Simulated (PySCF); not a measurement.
Gas-phase reaction: 2 AlCl2 + 2 F2 = 2 AlClF2 + Cl2

Energies from PySCF, thermal terms from the rigid-rotor harmonic-oscillator model, ideal gas at 1 bar. Table values come from the NASA 1993 polynomials. After a fit of one offset per element over all species, the range-separated, M06-2X, PBE0/def2-QZVP and CCSD(T)/def2-TZVPP enthalpies, where run, lie to one side of the table for AlCl2 (+44 kJ/mol): a fault of the table's entry, another state or a shared error of the levels is possible; this was not checked at source. † marks an energy on the PBE0/def2-TZVP geometry and frequencies; other levels use their own. 6-31G* has spherical d functions here. Open shells (unrestricted): AlCl2 (multiplicity 2); the rest are closed-shell singlets. For this reaction the table lies outside the span of B3LYP, CCSD(T), M06-2X, MP2, PBE0, r2SCAN, ωB97M-V, ωB97X-V in their largest bases here; which side is off was not settled. The harmonic model lacks anharmonicity and excited electronic states, which grow with temperature; levels with a mode under 35 cm⁻¹ are left out. The table's entry may be an old estimate for AlCl2, AlClF2 (not checked at source).

ΔH° and ΔS° at 298 K: table -1438 kJ, -166 J/K; BLYP/def2-TZVP† -1452 kJ, -163 J/K; HF/6-31G* -1484 kJ, -164 J/K; HF/def2-TZVP† -1539 kJ, -163 J/K; M06-2X/def2-TZVP† -1540 kJ, -163 J/K.

With the heat capacities included, give log10 K at 600, 1000, 1400, 1600, 2000 K for each.


```
T (K)  table  BLYP/def2-TZVP†  HF/6-31G*  HF/def2-TZVP†  M06-2X/def2-TZVP†
-----  -----  ---------------  ---------  -------------  -----------------
600    116.5            117.9      120.6          125.5              125.6
1000    66.6             67.5       69.1           72.0               72.1
1400    45.2             45.9       47.1           49.2               49.2
1600    38.5             39.2       40.2           42.1               42.1
2000    29.2             29.8       30.6           32.1               32.1
```
Ten kJ in ΔG° is worth 0.87 decades in K at 600 K and 0.26 at 2000 K. Holding ΔH° and ΔS° at their 298 K values would give 28.9 (table), 29.4 (BLYP/def2-TZVP†), 30.2 (HF/6-31G*) at 2000 K.
